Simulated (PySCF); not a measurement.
These are PBE-D3(BJ)/def2-TZVP // B3LYP-D3(BJ)/def2-TZVP (PySCF) values and carry that method's errors. Isolated molecules, 0 K electronic values unless said otherwise. One relaxed conformer stands for a flexible species; it need not be the lowest. Excitations are Tamm–Dancoff values on a coarser integration grid. The basis has no diffuse functions, so Rydberg states are missing or too high.

Reference species (SMILES): `O1CC(O)=C1` (H–O–C–C torsion 0°) (neutral, multiplicity 1).

* **HOMO**: -4.57 eV
* **LUMO**: -0.25 eV
* **HOMO–LUMO gap**: 4.32 eV
* **brightest of the four lowest singlets (TDA)**: 5.96 eV

After one change: the HOMO decreases by 1.24 eV; the LUMO falls by 1.99 eV; the HOMO–LUMO gap falls by 0.75 eV; the brightest of the four lowest singlets (TDA) rises by 0.39 eV.

Problem. Which change was made? The new species is one of these.
A. `O=C/C=C\O` (O–C–C–C torsion 0°, C–C–O–H torsion 0°)
B. `O=C=CCO`
C. `O=C[C@@H]1CO1` (O–C–C–O torsion 155°)
D. `O=CCC=O` (O–C–C–C torsion -70°, C–C–C–O torsion -126°)

Solution. B, `O=C=CCO`
